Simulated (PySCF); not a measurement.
Gas-phase reaction: 2 Ga(OH)3 ⇌ 2 GaOH + 2 H2O + O2

Method: PySCF energies plus ideal-gas RRHO corrections (1 bar). † marks an energy on the PBE0/def2-TZVP geometry and frequencies. MP2 and CCSD(T) freeze the core. Open shells (unrestricted): O2 (multiplicity 3); the rest are closed-shell singlets. Ga: all electrons, no relativistic terms. Ga(OH)3, GaOH: computed as isolated molecules; such fragments, hydroxides, amides, oligomers or adducts are transient or little studied in the gas. MP2 isn't extrapolated to the basis-set limit. CCSD(T) isn't extrapolated to the basis-set limit.

r2SCAN/def2-TZVP† gives ΔH°(298 K) = 683 kJ.

What do CCSD(T)/def2-TZVPP†, MP2/def2-TZVPP†, MP2/def2-SVP† give?

CCSD(T)/def2-TZVPP†: 719 kJ; MP2/def2-TZVPP†: 778 kJ; MP2/def2-SVP†: 749 kJ. For scale, ΔH°(298 K) is 683 kJ at this level, 668 kJ at ωB97M-V/def2-TZVP†, and runs from 556 to 779 kJ over the 19 levels computed.
